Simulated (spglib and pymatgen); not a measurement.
Simulated powder pattern, Co Kα, λ = 1.79026 Å (kinematic, ideal powder, no thermal factors, no anomalous dispersion; the 14 strongest lines at most, above 1 %, up to 2θ = 90°):

| 2θ (°) | I/Imax (%) |
|---|---|
| 16.08 | 32 |
| 19.69 | 23 |
| 26.95 | 27 |
| 28.17 | 100 |
| 32.48 | 54 |
| 33.56 | 28 |
| 37.56 | 22 |
| 37.70 | 27 |
| 41.39 | 22 |
| 44.27 | 17 |
| 49.60 | 18 |
| 50.49 | 21 |
| 55.20 | 29 |
| 66.61 | 35 |

Task: Which structure gives this pattern?
(A) LaNbO4, I4₁/a, origin choice 1 (No. 88), a = b = 5.4203 Å, c = 11.6058 Å, α = β = γ = 90.00°
(B) NbFeO4, C2/m (No. 12), a = 12.5944 Å, b = 3.8642 Å, c = 6.7118 Å, α = γ = 90.00°, β = 107.48°
(C) FeBiO3, R3m, hexagonal axes (No. 160), a = b = 5.6624 Å, c = 7.2198 Å, α = β = 90.00°, γ = 120.00°
(D) NaFeO2, R-3m, hexagonal axes (No. 166), a = b = 3.0180 Å, c = 16.0112 Å, α = β = 90.00°, γ = 120.00°

Result: B, NbFeO4, C2/m (No. 12), a = 12.5944 Å, b = 3.8642 Å, c = 6.7118 Å, α = γ = 90.00°, β = 107.48°

Other candidates: FeBiO3, DFT-relaxed, Materials Project mp-22949; NaFeO2, DFT-relaxed, Materials Project mp-19359; LaNbO4, DFT-relaxed, Materials Project mp-5295.

Coordinates from mp-31761 of the Materials Project (computed, not measured). Worked out with spglib and pymatgen to 0.01 Å.
